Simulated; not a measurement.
# 3-layer 1T-GeClBr (AA) in a perpendicular field

Aim: how the 3-layer 1T-GeClBr (AA) screens a field along its normal, and what the field does to its bands. A positive field points along +c.

Main program and level: unnamed code; plane-wave DFT, PBE-D3(BJ), built-in PAW.

Most raw output is cut from this account.

## 1. The starting structure

The cell holds 9 atoms: 3 Br, 3 Ge and 3 Cl. Its edges and angles: a = 3.164 Å, b = 3.164 Å, c = 59.753 Å, α = 90.0°, β = 90.0°, γ = 120.0°. Regions: layer 1: 1T-GeClBr, 3 atoms (1 Br, 1 Ge and 1 Cl); layer 2: 1T-GeClBr, 3 atoms (1 Br, 1 Ge and 1 Cl); layer 3: 1T-GeClBr, 3 atoms (1 Br, 1 Ge and 1 Cl). Vacuum lies along c.

## 2. Relaxing the slab

The starting cell is a guess, so the in-plane lattice and the atoms are relaxed first, with the slab cut off from its images along the normal.

Input file input.yaml:

```yaml
crystal:
  lattice:
    - [3.16364, 0.0, 0.0]
    - [-1.58182, 2.7397926084, 0.0]
    - [0.0, 0.0, 59.7534816944]
  atoms:
    - { symbol: Br, position: [0.6666666667, 0.3333333333, 0.3798941812] }
    - { symbol: Ge, position: [0.0, 0.0, 0.4049045131] }
    - { symbol: Cl, position: [0.3333333333, 0.6666666667, 0.4248203314] }
    - { symbol: Br, position: [0.6666666667, 0.3333333333, 0.4775369248] }
    - { symbol: Ge, position: [0.0, 0.0, 0.5025472567] }
    - { symbol: Cl, position: [0.3333333333, 0.6666666667, 0.5224630752] }
    - { symbol: Br, position: [0.6666666667, 0.3333333333, 0.5751796686] }
    - { symbol: Ge, position: [0.0, 0.0, 0.6001900005] }
    - { symbol: Cl, position: [0.3333333333, 0.6666666667, 0.6201058188] }
  periodic: [true, true, false]
kpoints:
  mp_grid: { grid: [12, 12, 1] }
hamiltonian:
  xc: pbe
  dispersion: d3bj
scf:
  occupations: { method: fermi_dirac, width: 0.05 }
  convergence: { dr2_threshold: 1.0e-09 }
relax:
  f_tol: 0.004
  max_steps: 90
  cell: {}
output:
  write_potential: true
  write_density: true
  volumetric_format: npy
```

Started as:

```console
dft run input.yaml --threads 4 --pin off --max-ram 6144MiB --backend cpu --events-out ev --progress --plain --runs-dir out
```

Elapsed: 5.3 min, on 4 threads of Arm Neoverse V1, shared host; peak memory 1.5 GiB.

The steps of the relaxation:

```
step  energy less that of the first step (eV)  largest force component (eV/Å)  volume (Å³)
   1                                   0.0000                          6.9311       517.93
   2                                  -9.4865                          3.8136       569.54
   3                                 -13.3906                          1.4582       623.66
   4                                 -14.8049                          0.5477       681.56
   5                                 -15.3035                          0.1886       739.25
   6                                 -15.3374                          0.1009       745.64
   7                                 -15.3414                          0.0427       744.66
   8                                 -15.3424                          0.0027       744.51
   9                                 -15.3426                          0.0020       744.29
  10                                 -15.3426                          0.0016       744.42
 11*                                 -15.5923                          0.0027       744.42
  12                                 -15.6819                          0.0410       771.25
  13                                 -15.7195                          0.0176       802.14
  14                                 -15.7198                          0.0045       805.85
  15                                 -15.7198                          0.0037       806.04
 16*                                 -15.7214                          0.0036       806.04
```

Relaxation steps marked * repeat the geometry before them on a plane-wave basis chosen anew for their cell, so energy and pressure can jump there.

Forces are held to the 6 operations that the run works with; a distortion that breaks them can't arise in this run.

```csv
cell as run,before,after,change
a (Å),3.164,3.947,+24.8 %
b (Å),3.164,3.947,+24.8 %
```

The atoms that moved most (Å, along periodic axes as changes of fractional coordinates times the final cell, across vacuum about the mean position):

```csv
atom,dx,dy,dz,length
Cl9,0.000,0.000,0.551,0.551
Br1,0.000,0.000,-0.520,0.520
Ge2,0.000,0.000,-0.354,0.354
Ge8,0.000,0.000,0.296,0.296
Cl6,0.000,0.000,0.218,0.218
Br4,0.000,0.000,-0.190,0.190
Br7,0.000,0.000,0.133,0.133
Cl3,0.000,0.000,-0.105,0.105
```

Numbers from this step:

```
gap on the k-mesh : 2.014 eV
```

The lattice constant a goes from 3.164 to 3.947 Å.

## 3. Single point, field 0, start network

A sawtooth potential applies the field, turning back in the middle of the vacuum. With the dipole correction the typed value is the field outside the slab. The induced dipole is small, so the SCF threshold is tight.

The cell differs from the one that the last finished run ended in (c 59.753 → 33.424 Å).

Input file input.yaml:

```yaml
crystal:
  lattice:
    - [3.9466736713, 0.0, 0.0]
    - [-1.9733368357, 3.4179196598, 0.0]
    - [0.0, 0.0, 33.4243882661]
  atoms:
    - { symbol: Br, position: [0.6666666667, 0.3333333333, 0.2692644643] }
    - { symbol: Ge, position: [0.0, 0.0, 0.3189303944] }
    - { symbol: Cl, position: [0.3333333333, 0.6666666667, 0.3619894433] }
    - { symbol: Br, position: [0.6666666667, 0.3333333333, 0.453684748] }
    - { symbol: Ge, position: [0.0, 0.0, 0.5032103365] }
    - { symbol: Cl, position: [0.3333333333, 0.6666666667, 0.5462266951] }
    - { symbol: Br, position: [0.6666666667, 0.3333333333, 0.6379102653] }
    - { symbol: Ge, position: [0.0, 0.0, 0.6875008305] }
    - { symbol: Cl, position: [0.3333333333, 0.6666666667, 0.7307355357] }
kpoints:
  mp_grid: { grid: [18, 18, 1] }
  band_path:
    path: [[0, 0, 0], [0.5, 0, 0], [0.33333333, 0.33333333, 0], [0, 0, 0]]
    npoints: 16
hamiltonian:
  xc: pbe
  dispersion: d3bj
scf:
  occupations: { method: fermi_dirac, width: 0.05 }
  convergence: { dr2_threshold: 1.0e-10 }
efield:
  axis: 3
  dipole_correction: true
  ramp_position: 0.97
  ramp_width: 0.06
  amplitude: 0
output:
  dos: { projected: true, e_range: [-6, 5] }
  bader: true
  write_potential: true
  write_density: true
  volumetric_format: npy
  elf: true
```

Elapsed: 62 s, on 4 threads; peak memory 1.4 GiB.

Numbers from this step:

| Item | Value |
| --- | --- |
| gap on the k-mesh | 2.012 eV |
| dipole along the normal | -0.06404 e·Å |
| gap along the path | 2.006 eV |
| smallest direct gap along the path | 2.289 eV |
| step between the vacuum levels | 0.8590 eV |
| ionisation energy, upper face | 6.908 eV |
| electron affinity, upper face | 4.902 eV |
| ionisation energy, lower face | 6.049 eV |
| gap, the smaller of path and mesh | 2.006 eV |

Running mean over a fixed 2.5 Å (it still follows the layers) of the planar mean; the ramp of the sawtooth is left out. The electron's electrostatic potential energy less the Fermi level by z:

| z (Å) | electron's electrostatic potential energy less the Fermi level (eV) |
| --- | --- |
| 4 | 4.95 |
| 5 | 4.95 |
| 6 | 4.93 |
| 7 | 4.45 |
| 8 | 0.212 |
| 9 | -3.27 |
| 10 | -5.40 |
| 11 | -4.45 |
| 12 | -2.40 |
| 13 | 1.04 |
| 14 | 0.829 |
| 15 | -2.48 |
| 16 | -5.25 |
| 17 | -4.11 |
| 18 | -2.77 |
| 19 | 0.862 |
| 20 | 1.62 |
| 21 | -1.73 |
| 22 | -4.87 |
| 23 | -3.80 |
| 24 | -3.06 |
| 25 | 0.795 |
| 26 | 4.53 |
| 27 | 5.76 |
| 28 | 5.81 |
| 29 | 5.81 |
| 30 | 5.81 |

The density of states has structure finer than the step of the table below, so its rows give means over 0.25 eV, whole bins alone (the curve runs from -6 to 2.46 eV). Peaks (eV: height): -3.300: 30.6, -3.130: 18.0, -2.970: 18.2, -2.770: 15.7, -2.530: 15.3, -1.750: 17.1, -1.450: 15.6.

The density of states by energy, zero at the Fermi level of the run, which the smearing sets inside the gap; means over each step:

```
energy (eV)  density of states (states/eV a cell)
      -5.75                                 0.317
      -5.50                                  2.64
      -5.25                                  5.28
      -5.00                                  5.73
      -4.75                                  7.46
      -4.50                                  8.19
      -4.25                                  10.1
      -4.00                                  10.1
      -3.75                                  9.45
      -3.50                                  10.0
      -3.25                                  12.5
      -3.00                                  13.2
      -2.75                                  12.4
      -2.50                                  9.50
      -2.25                                  2.14
      -2.00                                  2.53
      -1.75                                  7.34
      -1.50                                  7.30
      -1.25                                  5.38
      -1.00                                 0.719
      -0.75                                     0
      -0.50                                     0
      -0.25                                     0
       0.00                                     0
       0.25                                     0
       0.50                                     0
       0.75                                     0
       1.00                                 0.156
       1.25                                 0.415
       1.50                                  1.09
       1.75                                  2.90
       2.00                                  4.44
       2.25                                  6.69
```

Projected DOS per atom over height of the atomic layer and energy from the Fermi level. Layers: Br Ge Cl Br Ge Cl Br Ge Cl from below.

Ten even steps from '0' (0.00 states/eV) to '9' (3.70 states/eV), each cell a mean:
```
160040020
040020000
010000000
000000000
000000000
000000000
000000000
000000000
000000000
000000423
212423101
212000000
000100602
301803906
905704204
604204215
103215225
326214113
113113212
112112101
112000000
000000000
```
Columns: height of the atomic layer (Å) from 9 to 24.4 (not evenly spaced); rows upwards: energy from the Fermi level (eV) from -5.96 to 2.41.

The electronic bands at the labelled points (eV, zero at the Fermi level of the run, which the smearing sets inside the gap):

| point | band 39 | band 40 | band 41 | band 42 | band 43 | band 44 | band 45 | band 46 |
| --- | --- | --- | --- | --- | --- | --- | --- | --- |
| Γ | -2.21 | -2.21 | -1.78 | -1.38 | 0.91 | 1.22 | 1.51 | 2.19 |
| halfway | -2.35 | -1.80 | -1.49 | -1.17 | 1.62 | 1.96 | 2.29 | 2.66 |
| M | -2.51 | -2.25 | -1.94 | -1.67 | 1.84 | 2.15 | 2.45 | 2.92 |
| halfway | -2.65 | -1.88 | -1.59 | -1.32 | 2.36 | 2.59 | 2.82 | 2.89 |
| K | -2.64 | -1.75 | -1.43 | -1.11 | 2.57 | 2.77 | 2.95 | 3.13 |
| halfway | -2.49 | -1.67 | -1.40 | -1.11 | 2.10 | 2.33 | 2.39 | 2.66 |
| Γ | -2.21 | -2.21 | -1.78 | -1.38 | 0.91 | 1.22 | 1.51 | 2.19 |

Valence density in the ca plane at fractional y = 0.000, with atoms of Ge within 0.2 Å of it. It is the smooth field of the valence electrons, not physical close to the nuclei.

Ten steps, logarithmic in the rise over the least value, from '0' (0 e/Å³) to '9' (35 e/Å³), each cell a mean:
```
00000000000000000000002587310000000000025873
00000000000000000000001233100000000000012331
00000000000000000000000111000000000000001110
00000000000000000001110000001000000011100000
00000000000000000001110000011100000011100000
00000000000000000001110000011100000011100000
00000000000000000000000000000000000000000000
00000000000000000000001111100000000000011111
00000000000000000000001355210000000000013552
00000000000000000000002699410000000000026994
```
Columns run along c (16.0 Å, from fractional 0.05 to 0.53 of the cell), rows up along a (3.9 Å). Atoms in or near the plane, at fractional coordinates: Ge at (0.32, 0.00), Ge at (0.50, 0.00).

Electrostatic potential energy in the ca plane at fractional y = 0.000, with atoms of Ge within 0.2 Å of it. With pseudopotentials it is smooth inside the atoms' cores, unlike the true potential.

Ten even steps from '0' (-35 eV) to '9' (5 eV), each cell a mean:
```
99999999999999999740002689999999987300037899
99999999999999999863125899999999998621268999
99999999999999999987778899999999998877789999
99999999999999988899889999999999889998999999
99999999999999988899999989999999888999999899
99999999999999988899999989999999888999999999
99999999999999999988888999999999999888889999
99999999999999999875457899999999998754578999
99999999999999999851003789999999997400047999
99999999999999999730001689999999987200027899
```
Columns run along c (16.0 Å, from fractional 0.10 to 0.58 of the cell; values clipped at the 3rd and 97th percentile), rows up along a (3.9 Å). Atoms in or near the plane, at fractional coordinates: Ge at (0.32, 0.00), Ge at (0.50, 0.00).

ELF in the ca plane at fractional y = 0.000, with atoms of Ge within 0.2 Å of it. It is the smooth field of the valence electrons, not physical close to the nuclei.

Ten even steps from '0' (0.00) to '9' (0.80), each cell a mean:
```
00000000000000000000135201452000000001353014
00000000000000000011124544531100000111245445
00000000000000001356543444323431002465434443
00000000000000014689874211257862004899742112
00000000000000025799996201479973005999962014
00000000000000024799985201378873005899852113
00000000000000013578753232235651003687532322
00000000000000000133323455432210001233234554
00000000000000000000135423542000000001354235
00000000000000000000135201353000000001352103
```
Columns run along c (16.0 Å, from fractional 0.05 to 0.53 of the cell), rows up along a (3.9 Å). Atoms in or near the plane, at fractional coordinates: Ge at (0.32, 0.00), Ge at (0.50, 0.00).

The gap is 2.01 eV, with the valence edge 6.91 eV and the conduction edge 4.90 eV under the upper vacuum level.

## 4. Single point, field 0.1 V/Å

Edit input.yaml of step 3 so:

```diff
@@ -29,8 +29,6 @@
   dipole_correction: true
-  ramp_position: 0.97
-  ramp_width: 0.06
-  amplitude: 0
+  ramp_position: 0.9617
+  ramp_width: 0.0712
+  amplitude: 0.1
 output:
-  dos: { projected: true, e_range: [-6, 5] }
-  bader: true
   write_potential: true
@@ -38,2 +36 @@
   volumetric_format: npy
-  elf: true
```

Wall time 51 s (4 threads); peak memory 1.3 GiB; 3.4 min of CPU time.

The dipole is 0.0379 e·Å, 0.102 e·Å from its value without field, and the gap 1.688 eV.

## 5. Single point, field -0.1 V/Å

Edit input.yaml of step 4 so:

```diff
@@ -31,3 +31,3 @@
   ramp_width: 0.0712
-  amplitude: 0.1
+  amplitude: -0.1
 output:
```

Elapsed: 51 s, on 4 threads; peak memory 1.3 GiB.

The dipole is -0.166 e·Å, -0.102 e·Å from its value without field, and the gap 2.291 eV.

## 6. Single point, field 0.5 V/Å

Edit input.yaml of step 5 so:

```diff
@@ -29,5 +29,5 @@
   dipole_correction: true
-  ramp_position: 0.9617
-  ramp_width: 0.0712
-  amplitude: -0.1
+  ramp_position: 0.9128
+  ramp_width: 0.1689
+  amplitude: 0.5
 output:
```

Elapsed: 54 s, on 4 threads; peak memory 1.3 GiB.

The dipole is 0.449 e·Å, 0.513 e·Å from its value without field, and the gap 0.445 eV.

## 7. Single point, field -0.3 V/Å

Edit input.yaml of step 6 so:

```diff
@@ -29,6 +29,8 @@
   dipole_correction: true
-  ramp_position: 0.9128
-  ramp_width: 0.1689
-  amplitude: 0.5
+  ramp_position: 0.9596
+  ramp_width: 0.0755
+  amplitude: -0.3
 output:
+  dos: { projected: true, e_range: [-6, 5] }
+  bader: true
   write_potential: true
@@ -36 +38,2 @@
   volumetric_format: npy
+  elf: true
```

It took 66 s on 4 threads; peak memory 1.4 GiB; 4.3 min of CPU time.

The dipole is -0.369 e·Å, -0.305 e·Å from its value without field, and the gap 2.170 eV.

## 8. Response, atoms held

This step: plane-wave DFT, PBE-D3(BJ), built-in PAW; response to a field along the normal, atoms held.

The dipoles give the slope, and the difference of two potentials shows where the field is screened.

This step gave:

* equivalent conductor thickness p/(ε₀AE): 13.66 Å
* distance between the outer atoms: 15.42 Å

The dipole of the cell by applied field:

| applied field (V/Å) | dipole of the cell (e·Å) |
| --- | --- |
| -0.300 | -0.369 |
| -0.100 | -0.166 |
| 0.000 | -0.0640 |
| 0.100 | 0.0379 |
| 0.500 | 0.449 |

Local field over the applied field, running mean. From the potentials at -0.1 and 0.1 V/Å; running mean over 2.5 Å. The local field over applied field by z:

z (Å), local field over applied field and a bar:
```
        5      0.998 ##############################
        6      0.977 #############################
        7      0.843 #########################
        8      0.529 ##############
        9      0.215 ####
       10      0.093 
       11      0.108 #
       12      0.244 #####
       13      0.453 ############
       14      0.454 ############
       15      0.244 #####
       16      0.100 
       17      0.098 
       18      0.211 ####
       19      0.429 ###########
       20      0.470 ############
       21      0.281 ######
       22      0.111 #
       23      0.093 
       24      0.187 ###
       25      0.459 ############
       26      0.781 #######################
       27      0.963 #############################
       28      0.996 ##############################
       29      1.000 ##############################
```

The induced electron density oscillates, so the rows of the table below give means over windows of 1 Å about each position, cut where the curve ends. Its maxima inside the range that stand out by 2 % of the span (Å: e/Å³ per V/Å): 8.0: 0.00351, 10.8: 3.4e-4, 14.3: 0.00299, 17.1: 3.3e-4, 20.5: 0.00300, 23.2: 3.4e-4. Its minima: 10.1: -3.6e-4, 12.8: -0.00272, 16.5: -3.3e-4, 19.0: -0.00276, 22.6: -3.6e-4, 25.3: -0.00333.

Electrons, planar mean, per unit field. The induced electron density by z; means over each step:

z (Å), induced electron density (e/Å³ per V/Å) and a bar from the least value:
```
        5    0.00001 ##############
        6    0.00012 ###############
        7    0.00099 ###################
        8    0.00297 ##############################
        9    0.00107 ####################
       10   -0.00021 #############
       11    0.00004 ##############
       12   -0.00119 ########
       13   -0.00202 ###
       14    0.00192 ########################
       15    0.00138 #####################
       16   -0.00007 ##############
       17    0.00004 ##############
       18   -0.00095 #########
       19   -0.00221 ##
       20    0.00136 #####################
       21    0.00174 #######################
       22    0.00006 ##############
       23    0.00000 ##############
       24   -0.00069 ##########
       25   -0.00262 
       26   -0.00152 ######
       27   -0.00020 #############
       28   -0.00002 ##############
       29    0.00000 ##############
```

The smaller of the gaps on the path and on the k-mesh, counted as 0 under 0.03 eV. Table of gap by applied field:

| applied field (V/Å) | gap (eV) |
| --- | --- |
| -0.300 | 2.17 |
| -0.100 | 2.29 |
| 0.000 | 2.01 |
| 0.100 | 1.69 |
| 0.500 | 0.445 |

By hand: between -0.1 and 0.1 V/Å the dipole changes by 0.2037 e·Å, a slope of 1.019 e·Å²/V. A perfect conductor of thickness t has p = ε₀AEt, so t = 180.95 × 1.019 / 13.489 = 13.66 Å (e/ε₀ = 180.95 V·Å, A in Å²).

The induced dipole is that of a conductor 13.66 Å thick.

## 9. A changed input

This step: plane-wave DFT, PBE-D3(BJ), built-in PAW.

An input spoilt on purpose, to show how the run answers: it repeats the earlier run at 0.1 V/Å with efield.axis from 3 to 0, and scf.max_iter set to 75.

Edit input.yaml of step 7 so:

```diff
@@ -26,11 +26,10 @@
   convergence: { dr2_threshold: 1.0e-10 }
+  max_iter: 75
 efield:
-  axis: 3
+  axis: 0
   dipole_correction: true
-  ramp_position: 0.9596
-  ramp_width: 0.0755
-  amplitude: -0.3
+  ramp_position: 0.9617
+  ramp_width: 0.0712
+  amplitude: 0.1
 output:
-  dos: { projected: true, e_range: [-6, 5] }
-  bader: true
   write_potential: true
@@ -38,2 +37 @@
   volumetric_format: npy
-  elf: true
```

Elapsed: 0.03 s, on 4 threads; peak memory 0.031 GiB.

The run ended with an error.

The program's message: “Error: invalid value for `efield.axis`: must be in [1, 3]; got 0”

The fault put into the input: an axis of 0, outside the range 1 to 3.

## 10. What came out

| Item | Value |
| --- | --- |
| gap without field | 2.01 eV |
| ionisation energy, upper face | 6.91 eV |
| electron affinity, upper face | 4.90 eV |
| step between the vacuum levels | 0.859 eV |
| equivalent conductor thickness, atoms held | 13.7 Å |

The induced dipole equals that of a perfect conductor 13.66 Å thick, while the outer atoms lie 15.42 Å apart; an out-of-plane ε follows only once a thickness t is chosen, by 1 − 1/ε = 13.66 Å / t. The two faces differ: the vacuum level above lies 0.86 eV higher than the one below. The gap goes from 2.01 eV to 0.44 eV at 0.5 V/Å. With the field reversed the gap is 2.17 eV at -0.3 V/Å. Semilocal functionals give gaps that are too small, and excitons are not included. Spin-orbit coupling is left out.

[Logs are printed without paths, hosts, clocks, repeated set-up lines and the standing remarks that a program may print on its own settings, such as how far it seeks lower states.]

[Hosts, paths, dates, database ids (printed as entryN), source tags and the programs' standing remarks are cut or masked in the printed files.]

[Maps of the electrostatic potential energy from the program leave out the sawtooth potential of an applied field or a dipole correction, so their vacuum need not be flat; planar profiles and work functions include it.]

[The density of states shown here was stored with 400 of the rows of the run's finer table, so its peaks can read low, often by over a quarter, or be missed, and its means over a window can be off by a tenth or more.]
